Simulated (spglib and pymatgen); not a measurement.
Space group P3₁ (No. 144); a = b = 7.266 Å, c = 7.012 Å, α = β = 90.00°, γ = 120.00°

```json
[
 {"atom": "B", "site": "3a", "symmetry": "1", "x": "0.1056", "y": "0.0934", "z": "0.5664"},
 {"atom": "As", "site": "3a", "symmetry": "1", "x": "0.0018", "y": "0.4051", "z": "0.7112"},
 {"atom": "Pb", "site": "3a", "symmetry": "1", "x": "0.0016", "y": "0.3976", "z": "0.2109"},
 {"atom": "O", "site": "3a", "symmetry": "1", "x": "0.0494", "y": "0.0064", "z": "0.7582"},
 {"atom": "O", "site": "3a", "symmetry": "1", "x": "0.4089", "y": "0.5655", "z": "0.2069"},
 {"atom": "O", "site": "3a", "symmetry": "1", "x": "0.3355", "y": "0.1532", "z": "0.5246"},
 {"atom": "O", "site": "3a", "symmetry": "1", "x": "0.6017", "y": "0.1410", "z": "0.2228"},
 {"atom": "O", "site": "3a", "symmetry": "1", "x": "0.1344", "y": "0.3179", "z": "0.5560"}
]
```

Generate every atomic position in the conventional cell.

24 atoms, in fractional coordinates:

```tsv
atom	x	y	z
B	0.1056	0.0934	0.5664
B	0.9066	0.0122	0.8997
B	0.9878	0.8944	0.2331
As	0.0018	0.4051	0.7112
As	0.4033	0.9982	0.3779
As	0.5949	0.5967	0.0445
Pb	0.0016	0.3976	0.2109
Pb	0.3960	0.9984	0.8776
Pb	0.6024	0.6040	0.5442
O	0.0494	0.0064	0.7582
O	0.9570	0.9506	0.4249
O	0.9936	0.0430	0.0915
O	0.1566	0.5911	0.8736
O	0.4089	0.5655	0.2069
O	0.4345	0.8434	0.5402
O	0.3355	0.1532	0.5246
O	0.8177	0.6645	0.1913
O	0.8468	0.1823	0.8579
O	0.5393	0.3983	0.8895
O	0.6017	0.1410	0.2228
O	0.8590	0.4607	0.5561
O	0.1344	0.3179	0.5560
O	0.1835	0.8656	0.2227
O	0.6821	0.8165	0.8893
```

The structure is the DFT-relaxed one (GGA, GGA+U or r2SCAN) of Materials Project entry mp-22430. By spglib and pymatgen, symprec 0.01 Å.
